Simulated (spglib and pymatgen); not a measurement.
Here is the system:

```xyz
6
Lattice="-2.1223 2.1682 7.2719 2.1223 -2.1682 7.2719 2.1223 2.1682 -7.2719" Properties=species:S:1:pos:R:3 pbc="T T T"
Ce     2.1223    -1.0841     5.5013
Ce     0.0000     3.2523     1.7706
Ga     0.0000     1.0841     4.2191
Ga     2.1223     1.0841     3.0527
Ge     0.0000     1.0841     6.6475
Ge     2.1223     1.0841     0.6244
```

Problem. What is the symmetry of this crystal? Give space group, standard cell and sites.

Solution. Orthorhombic, point group mmm, Pearson symbol oI12; the primitive cell holds 6 atoms. Sites, in one of the equivalent choices of origin:

Space group Imma (No. 74); a = 4.2446 Å, b = 4.3364 Å, c = 14.5437 Å, α = β = γ = 90.00°

```json
[
 {"atom": "Ce", "site": "4e", "symmetry": "mm2", "x": "0.0000", "y": "0.2500", "z": "0.1217"},
 {"atom": "Ga", "site": "4e", "symmetry": "mm2", "x": "0.0000", "y": "0.2500", "z": "0.7099"},
 {"atom": "Ge", "site": "4e", "symmetry": "mm2", "x": "0.0000", "y": "0.2500", "z": "0.5429"}
]
```

Structure: Materials Project mp-1226599, relaxed with DFT. By spglib and pymatgen, symprec 0.01 Å.
